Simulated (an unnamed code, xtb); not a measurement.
Bond length: GFN2-xTB against PBE0 for 7 species with C–Ga bonds (Å; each level at its own relaxed geometries; xtb for GFN2-xTB; the unnamed code for the rest; where no basis is named, def2-TZVP; DFT functionals carry a dispersion term only where D3 is named).

```csv
species,quantity,GFN2-xTB
"GaH(CH3)2, singlet",mean C–Ga bond,2.032
"C2H6GaN (SMILES C=[C](N)[GaH2]), singlet",mean C–Ga bond,2.006
"Ga(Me)3 (SMILES [CH3][Ga]([CH3])[CH3]), singlet",mean C–Ga bond,2.046
"Ga(Me)3(NH3), singlet",mean C–Ga bond,2.038
"CH6GaN, [CH3][GaH][NH2] (Cs), singlet",mean C–Ga bond,2.017
"C3H5Ga (SMILES [GaH2][CH]1C=C1), singlet",mean C–Ga bond,2.017
"[Ga(Me)2(NH3)]+, singlet",mean C–Ga bond,2.036
```

Problem. Predict the sign and size of the difference between GFN2-xTB and PBE0 for these rows.

Solution. Over these rows GFN2-xTB lies above PBE0 in 7 and below it in 0. Mean signed difference +0.062 Å (median +0.058), mean absolute 0.062 Å. Range: +0.040 (Ga(Me)3(NH3), singlet) to +0.106 ([Ga(Me)2(NH3)]+, singlet); nearest: Ga(Me)3(NH3), singlet.

```tsv
species	quantity	GFN2-xTB	PBE	PBE0	GFN2-xTB − PBE0
Ga(Me)3(NH3), singlet	mean C–Ga bond	2.038	2.010	1.998	+0.040
C2H6GaN (SMILES C=[C](N)[GaH2]), singlet	mean C–Ga bond	2.006	1.971	1.960	+0.046
CH6GaN, [CH3][GaH][NH2] (Cs), singlet	mean C–Ga bond	2.017	1.975	1.963	+0.054
C3H5Ga (SMILES [GaH2][CH]1C=C1), singlet	mean C–Ga bond	2.017	1.971	1.959	+0.058
GaH(CH3)2, singlet	mean C–Ga bond	2.032	1.984	1.972	+0.061
Ga(Me)3 (SMILES [CH3][Ga]([CH3])[CH3]), singlet	mean C–Ga bond	2.046	1.991	1.977	+0.068
[Ga(Me)2(NH3)]+, singlet	mean C–Ga bond	2.036	1.943	1.930	+0.106
```

PBE0 is itself an approximate functional, so these are differences between two approximations. How the rows were picked: each rests on the lowest structure that PBE0 found for a species, here main-group singlets alone whose bonds of this kind lie within 0.06 Å of each other, and only if it has the bonds drawn (isomer and cluster sets apart). 12 such values of this class stand on points that pass the checks (modes over 15 cm⁻¹, clear bonding, no singlet with degenerate open orbitals and, where defined, T1 under 0.022 for singlets or 0.03 for open shells and <S²> within 0.1 of the pure value); species with a large T1 in CCSD(T) are not taken. For 8 of them GFN2-xTB reaches like points (same bonds, angles within 12°, torsions within 30°, angle sums at three-coordinate atoms within 8°) that pass too; the other 4 are left out, so the spread may be understated. These 7, one a species, are a random draw from those not tabulated elsewhere. Differences are taken before rounding.

C2H6GaN (SMILES C=[C](N)[GaH2]), singlet, C3H5Ga (SMILES [GaH2][CH]1C=C1), singlet: The multiplicity was held at 1; other spin states were not compared, and one may lie lower.
